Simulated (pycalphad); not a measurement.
All values are pycalphad results on the COST 507 light-alloy database (1999) (1 atm), not direct measurements. The data set is of 1999 and partly superseded. Phase fractions are per mole of atoms.

Give the equilibrium state of Cr-37.96Cu (wt.%) at 1670 K.


```
T = 1670.00 K, P = 101325 Pa, N = 1 mol of atoms
G = -87046 J/mol, H = 49443 J/mol, S = 81.73 J/(mol K)  (SER reference)
chemical potentials (J/mol): Cr -80833, Cu -99457
phase             fraction      x(Cr)      x(Cu)
BCC_A2              0.6301     1.0000   3.63e-07
LIQUID              0.3699     0.0981     0.9019
```

Give the equilibrium state of Cr-37.96Cu (wt.%) at 1270 K.


```
T = 1270.00 K, P = 101325 Pa, N = 1 mol of atoms
G = -56946 J/mol, H = 28068 J/mol, S = 66.94 J/(mol K)  (SER reference)
chemical potentials (J/mol): Cr -52946, Cu -64936
phase             fraction      x(Cr)      x(Cu)
BCC_A2              0.6648     1.0000   4.71e-09
FCC_A1              0.3352     0.0047     0.9953
```

FCC_A1 is fcc; BCC_A2 is bcc.
